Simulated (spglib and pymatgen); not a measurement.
K3SnTe3: a form to analyse

This cell was written in a non-standard basis with a shifted origin.

```cif
data_K12Sn4Te12
_chemical_formula_sum 'K12 Sn4 Te12'
_space_group_name_H-M_alt 'P 1'
_space_group_IT_number 1
_cell_length_a 16.81454
_cell_length_b 10.13990
_cell_length_c 17.09447
_cell_angle_alpha 53.618
_cell_angle_beta 118.687
_cell_angle_gamma 72.444
loop_
_space_group_symop_operation_xyz
  'x, y, z'
loop_
_atom_site_label
_atom_site_type_symbol
_atom_site_fract_x
_atom_site_fract_y
_atom_site_fract_z
_atom_site_occupancy
K1 K 0.89233 0.02218 0.06873 1
K2 K 0.05445 0.26853 0.10615 1
K3 K 0.39233 0.08468 0.50623 1
K4 K 0.56215 0.56706 0.52283 1
K5 K 0.06215 0.19812 0.39177 1
K6 K 0.69221 0.81274 0.36861 1
K7 K 0.02239 0.69930 0.48307 1
K8 K 0.53009 0.81579 0.08179 1
K9 K 0.55445 0.08163 0.79305 1
K10 K 0.03009 0.62889 0.76869 1
K11 K 0.52239 0.33036 0.35201 1
K12 K 0.19221 0.87524 0.80611 1
Sn1 Sn 0.01289 0.84608 0.91642 1
Sn2 Sn 0.51289 0.36284 0.89966 1
Sn3 Sn 0.57165 0.53458 0.97518 1
Sn4 Sn 0.07165 0.05134 0.95842 1
Te1 Te 0.29642 0.63676 0.32451 1
Te2 Te 0.90250 0.77556 0.99092 1
Te3 Te 0.79881 0.76653 0.21900 1
Te4 Te 0.78573 0.58081 0.70592 1
Te5 Te 0.28573 0.13089 0.65584 1
Te6 Te 0.18204 0.12186 0.88392 1
Te7 Te 0.79642 0.40264 0.05863 1
Te8 Te 0.78812 0.26066 0.55033 1
Te9 Te 0.29881 0.31661 0.16892 1
Te10 Te 0.68204 0.23532 0.27046 1
Te11 Te 0.40250 0.66210 0.60438 1
Te12 Te 0.28812 0.49478 0.81621 1
```

Question: Determine the space group and list the independent atoms.

Answer: Monoclinic, point group 2/m, Pearson symbol mP28; the primitive cell holds 28 atoms. Sites, in one of the equivalent choices of origin:

Space group P2₁/c (No. 14); a = 9.661 Å, b = 13.762 Å, c = 9.658 Å, α = γ = 90.00°, β = 116.68°

| atom | site | symmetry | x | y | z |
|---|---|---|---|---|---|
| K | 4e | 1 | 0.0548 | 0.2812 | 0.2048 |
| K | 4e | 1 | 0.7236 | 0.0655 | 0.2038 |
| K | 4e | 1 | 0.5007 | 0.1565 | 0.4886 |
| Sn | 4e | 1 | 0.1530 | 0.9916 | 0.1236 |
| Te | 4e | 1 | 0.1441 | 0.0250 | 0.4006 |
| Te | 4e | 1 | 0.2594 | 0.8067 | 0.1196 |
| Te | 4e | 1 | 0.3293 | 0.1329 | 0.0751 |

Coordinates from mp-540619 of the Materials Project (computed, not measured). By spglib and pymatgen, symprec 0.01 Å.
